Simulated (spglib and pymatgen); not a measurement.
Total pair distribution g(r) of the ideal crystal, all pairs weighted alike, broadened by a Gaussian of σ = 0.08 Å:

(r (Å), g(r)): (1.6, 0.00); (1.7, 0.08); (1.8, 0.85); (1.9, 2.50); (2.0, 2.15); (2.1, 0.52); (2.2, 0.14); (2.3, 0.83); (2.4, 1.57); (2.5, 1.38); (2.6, 1.26); (2.7, 0.52); (2.8, 0.51); (2.9, 1.15); (3.0, 1.45); (3.1, 1.08); (3.2, 1.12); (3.3, 2.13); (3.4, 1.93); (3.5, 1.11); (3.6, 0.36); (3.7, 0.44); (3.8, 1.17); (3.9, 0.88); (4.0, 0.54); (4.1, 0.46); (4.2, 0.21); (4.3, 0.69); (4.4, 1.39); (4.5, 1.16); (4.6, 1.18); (4.7, 1.25); (4.8, 0.96); (4.9, 0.67); (5.0, 0.79); (5.1, 0.75); (5.2, 0.68); (5.3, 1.14); (5.4, 1.72); (5.5, 1.77); (5.6, 1.44); (5.7, 1.34); (5.8, 0.99); (5.9, 0.59); (6.0, 0.47)

### Question
Pick the candidate that matches the pair distribution.
A. Lu3SnC, Pm-3m (No. 221), a = b = c = 4.7282 Å, α = β = γ = 90.00°
B. LuRh3C, Pm-3m (No. 221), a = b = c = 4.1155 Å, α = β = γ = 90.00°
C. Lu2Cr2C3, C2/m (No. 12), a = 10.3871 Å, b = 3.2999 Å, c = 5.3920 Å, α = γ = 90.00°, β = 106.33°
D. Lu3TlC, Pm-3m (No. 221), a = b = c = 4.7461 Å, α = β = γ = 90.00°

### Answer
C, Lu2Cr2C3, C2/m (No. 12), a = 10.3871 Å, b = 3.2999 Å, c = 5.3920 Å, α = γ = 90.00°, β = 106.33°

Other candidates: Lu3SnC, DFT-relaxed, Materials Project mp-10609; Lu3TlC, DFT-relaxed, Materials Project mp-10607; LuRh3C, DFT-relaxed, Materials Project mp-10699.

The structure is the DFT-relaxed one (GGA, GGA+U or r2SCAN) of Materials Project entry mp-1025175. (spglib and pymatgen; tolerance 0.01 Å.)
